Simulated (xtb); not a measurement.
C3H8O, charge -2, singlet, at the geometry of the source list (a state made from the parent by changing its charge); GFN0-xTB (xtb 6.7.1).

xtb was given this input:
```
$ xtb mol.xyz --gfn 0 --chrg -2 --uhf 0 --json

# file mol.xyz
12

C     -1.07710000     0.68590000    -0.08530000
C     -0.00730000    -0.39510000    -0.24390000
C      1.37640000     0.13750000     0.10950000
O     -0.25900000    -1.49660000     0.61110000
H     -0.85500000     1.52940000    -0.73240000
H     -1.10320000     1.02880000     0.94600000
H     -2.05950000     0.29720000    -0.34890000
H     -0.00380000    -0.74310000    -1.29220000
H      1.38300000     0.47170000     1.14290000
H      2.11220000    -0.65280000    -0.00230000
H      1.63880000     0.96700000    -0.54030000
H     -1.14540000    -1.83010000     0.43590000
```

It wrote (shortened):

```
   ID    Z sym.   atoms
    1    6 C      1-3
    2    8 O      4
    3    1 H      5-12

           -------------------------------------------------
          |                Calculation Setup                |
           -------------------------------------------------

           -------------------------------------------------
          |                 G F N 0 - x T B                 |
           -------------------------------------------------

          ...................................................
          :                      SETUP                      :
          :.................................................:
          :  # basis functions                  32          :
          :  # atomic orbitals                  32          :
          :  # shells                           24          :
          :  # electrons                        28          :
          :  electronic temp.          300.0000000     K    :
          :  accuracy                    1.0000000          :
          :  -> integral cutoff          0.2500000E+02      :
          :  -> integral neglect         0.1000000E-07      :
          ...................................................

         :::::::::::::::::::::::::::::::::::::::::::::::::::::
         ::                     SUMMARY                     ::
         :::::::::::::::::::::::::::::::::::::::::::::::::::::
         :: total energy             -16.313037475442 Eh    ::
         :: gradient norm              0.180950024285 Eh/a0 ::
         :: HOMO-LUMO gap              0.469023911352 eV    ::
         ::.................................................::
         :: H0 energy                -14.486939437030 Eh    ::
         :: repulsion energy           0.183145583154 Eh    ::
         :: electrostat energy        -1.992416666458 Eh    ::
         :: -> Gsolv                   0.000000000000 Eh    ::
         ::    -> Gsasa                0.000000000000 Eh    ::
         ::    -> Gshift               0.000000000000 Eh    ::
         :: dispersion energy         -0.004108121595 Eh    ::
         :: short-range corr.         -0.012718833513 Eh    ::
         :: add. restraining           0.000000000000 Eh    ::
         :: total charge              -2.000000000000 e     ::
         :::::::::::::::::::::::::::::::::::::::::::::::::::::

           -------------------------------------------------
          |                Property Printout                |
           -------------------------------------------------

    * Orbital Energies and Occupations

         #    Occupation            Energy/Eh            Energy/eV
      -------------------------------------------------------------
         1        2.0000           -0.6852708             -18.6472
         2        2.0000           -0.6326105             -17.2142
         3        2.0000           -0.6220840             -16.9278
         4        2.0000           -0.5936360             -16.1537
         5        2.0000           -0.5681408             -15.4599
         6        2.0000           -0.5469557             -14.8834
         7        2.0000           -0.5353570             -14.5678
         8        2.0000           -0.5206424             -14.1674
         9        2.0000           -0.5116969             -13.9240
        10        2.0000           -0.4978476             -13.5471
        11        2.0000           -0.4902222             -13.3396
        12        2.0000           -0.4588146             -12.4850
        13        2.0000           -0.4137760             -11.2594
        14        1.9998           -0.1664151              -4.5284 (HOMO)
        15        0.0002           -0.1491788              -4.0594 (LUMO)
        16        0.0000           -0.1421105              -3.8670
        17                         -0.1158124              -3.1514
        18                         -0.0945856              -2.5738
        19                         -0.0851934              -2.3182
        20                         -0.0751230              -2.0442
        21                         -0.0681197              -1.8536
        22                         -0.0220513              -0.6000
        23                          0.0432469               1.1768
        24                          0.0606029               1.6491
        25                          0.1815389               4.9399
       ...                                ...                  ...
        32                          0.3961336              10.7793
      -------------------------------------------------------------
                  HL-Gap            0.0172363 Eh            0.4690 eV
             Fermi-level            0.0000000 Eh            0.0000 eV

     #   Z          covCN         q      C6AA      α(0)
     1   6 C        3.752    -0.367    31.775     8.135
     2   6 C        3.722     0.416    16.565     5.881
     3   6 C        3.754    -0.334    30.840     8.014
     4   8 O        1.656    -0.909    33.654     7.847
     5   1 H        0.925    -0.131     6.804     4.079
     6   1 H        0.925    -0.085     5.071     3.522
     7   1 H        0.925    -0.132     6.820     4.084
     8   1 H        0.923    -0.219    12.367     5.500
     9   1 H        0.925    -0.086     5.092     3.529
    10   1 H        0.925    -0.119     6.266     3.915
    11   1 H        0.925    -0.142     7.296     4.224
    12   1 H        0.805     0.109     1.738     2.071

 Mol. C6AA /au·bohr⁶  :       1659.334387
 Mol. C8AA /au·bohr⁸  :      31143.347012
 Mol. α(0) /au        :         60.799146

Wiberg/Mayer (AO) data.
largest (>0.10) Wiberg bond orders for each atom

 ---------------------------------------------------------------------------
     #   Z sym  total        # sym  WBO       # sym  WBO       # sym  WBO
 ---------------------------------------------------------------------------
     1   6 C    3.982 --     2 C    1.007     6 H    0.981     5 H    0.977
                             7 H    0.975
     2   6 C    3.990 --     3 C    1.017     1 C    1.007     8 H    0.970
                             4 O    0.803    12 H    0.181
     3   6 C    3.986 --     2 C    1.017    11 H    0.982    10 H    0.970
                             9 H    0.966
     4   8 O    1.915 --    12 H    0.990     2 C    0.803
     5   1 H    1.021 --     1 C    0.977
     6   1 H    0.984 --     1 C    0.981
     7   1 H    1.148 --     1 C    0.975    12 H    0.119
     8   1 H    1.023 --     2 C    0.970
     9   1 H    1.045 --     3 C    0.966
    10   1 H    1.031 --     3 C    0.970
    11   1 H    1.098 --     3 C    0.982
    12   1 H    1.572 --     4 O    0.990     2 C    0.181     7 H    0.119
 ---------------------------------------------------------------------------

Topologies differ in total number of bonds
Writing topology from bond orders to xtbtopo.mol

 dipole moment from electron density (au)
     X       Y       Z
   2.5705   5.4245  -1.5843  total (Debye):   15.780

           -------------------------------------------------
          | TOTAL ENERGY              -16.313037475442 Eh   |
          | GRADIENT NORM               0.180950024285 Eh/α |
          | HOMO-LUMO GAP               0.469023911352 eV   |
           -------------------------------------------------

normal termination of xtb
```
